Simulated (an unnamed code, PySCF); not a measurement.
PySCF was given this input:
```python
from pyscf import gto, scf, dft

mol = gto.M(
    atom='''
C    -1.02702939    1.11694909   -1.27117186
C    -0.85888440   -0.09061558   -0.36669779
C    -0.82800152   -1.39229470   -1.14064660
C    -1.81361696   -0.08740690    0.80745059
Ge    1.10105706    0.10855219    0.48245816
H    -2.00154188    1.05328208   -1.75530298
H    -0.99496567    2.05101403   -0.70911768
H    -0.26920108    1.14102867   -2.05610305
H    -0.71366321   -2.25287965   -0.48084348
H    -1.76878895   -1.50543402   -1.67844491
H    -0.02588732   -1.39774054   -1.88321167
H    -1.66822110   -0.95779297    1.44870377
H    -1.71169510    0.82161195    1.40515435
H    -2.83621088   -0.11747452    0.43276903
H     1.47959219    0.68545858    1.88359340
H     2.44195085   -0.27453491   -0.21946383
''',
    basis='sto-3g',
    charge=1,
    verbose=4,
)

mf = dft.RKS(mol)
mf.xc = 'pbe'
mf.grids.atom_grid = (99, 590)
mf.grids.prune = None
mf.kernel()
```

### Question
Give the equivalent unnamed-code input.

### Answer
Several could match; the one computed here: 
Input for the unnamed code:
```yaml
crystal:
  periodic: [false, false, false]
  atoms:
    - {symbol: C, position_ang: [-1.02702939, 1.11694909, -1.27117186]}
    - {symbol: C, position_ang: [-0.85888440, -0.09061558, -0.36669779]}
    - {symbol: C, position_ang: [-0.82800152, -1.39229470, -1.14064660]}
    - {symbol: C, position_ang: [-1.81361696, -0.08740690, 0.80745059]}
    - {symbol: Ge, position_ang: [1.10105706, 0.10855219, 0.48245816]}
    - {symbol: H, position_ang: [-2.00154188, 1.05328208, -1.75530298]}
    - {symbol: H, position_ang: [-0.99496567, 2.05101403, -0.70911768]}
    - {symbol: H, position_ang: [-0.26920108, 1.14102867, -2.05610305]}
    - {symbol: H, position_ang: [-0.71366321, -2.25287965, -0.48084348]}
    - {symbol: H, position_ang: [-1.76878895, -1.50543402, -1.67844491]}
    - {symbol: H, position_ang: [-0.02588732, -1.39774054, -1.88321167]}
    - {symbol: H, position_ang: [-1.66822110, -0.95779297, 1.44870377]}
    - {symbol: H, position_ang: [-1.71169510, 0.82161195, 1.40515435]}
    - {symbol: H, position_ang: [-2.83621088, -0.11747452, 0.43276903]}
    - {symbol: H, position_ang: [1.47959219, 0.68545858, 1.88359340]}
    - {symbol: H, position_ang: [2.44195085, -0.27453491, -0.21946383]}
basis:
  gaussian:
    orbitals: STO-3G
hamiltonian:
  xc: pbe
total_charge: 1
accuracy: high
```

Both were run: PySCF gave -2209.340703 Eh and the unnamed code -2209.340703 Eh, 0.001 mEh apart.
